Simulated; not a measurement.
Input for the program: R-wB97M-V/def2-TZVPP on CH2BNO2 (SMILES O=C=NBO), a point of a torsion scan.

Input for the program:
```yaml
crystal:
  periodic: [false, false, false]
  atoms:
    - {symbol: O, position_ang: [2.72957949, 0.34434698, -0.68230787]}
    - {symbol: C, position_ang: [1.67544751, 0.02363403, -0.33538855]}
    - {symbol: N, position_ang: [0.64028895, -0.42795660, 0.03694640]}
    - {symbol: B, position_ang: [-0.73660372, -0.41039648, 0.36523105]}
    - {symbol: O, position_ang: [-1.46003823, 0.65815400, 0.00810782]}
    - {symbol: H, position_ang: [-1.18022813, -1.38454060, 0.85428558]}
    - {symbol: H, position_ang: [-2.38933649, 0.53295551, -0.17239767]}
basis:
  gaussian:
    orbitals: def2-TZVPP
hamiltonian:
  xc: {name: wB97M-V}
scf: {lower_state_search: off}
```

Program output:

```
WARN dft: RAYON_NUM_THREADS=1 ignored (pool sized by the plan → 1); use --threads N
Functional definition: wB97M-V
these checks for a lower state are left out or cut short: stability, starts, cluster_reference, orbital_swaps, neighbouring_geometries, increment
integrals: 0.10 GiB planned
924 factors; their error is unknown
integrals: 0.13 GiB planned
211 factors; integrals over basis functions are off by at most 9.5e-6 eV
mean field: 0.91 GiB planned
mean field evaluation 1: about -7326.4645 eV, gradient 6.3e1 eV
mean field evaluation 2: about -7326.2848 eV, gradient 6.6e1 eV
mean field evaluation 4: about -7332.9452 eV, gradient 2.1e0 eV
mean field evaluation 8: about -7332.9574 eV, gradient 9.8e-2 eV
mean field evaluation 16: about -7332.9686 eV, gradient 7.7e-5 eV
mean field -7332.96858899 eV, -269.4816251807 hartree, gradient 4.3e-6 eV, S^2 0.000000; 0 other end points of the search recorded, 0 dependent functions left out
reference -7332.96863252 eV, -269.4816267803 hartree; 18, 18 occupied and 165, 165 virtual orbitals, 924 factors
Total energy: -7332.96863252 eV, -269.4816267803 hartree
Checks for a lower state left out: stability, starts, cluster_reference, orbital_swaps, neighbouring_geometries, increment
```

Self-consistency was reached.

Cost: roughly 7 core-seconds.
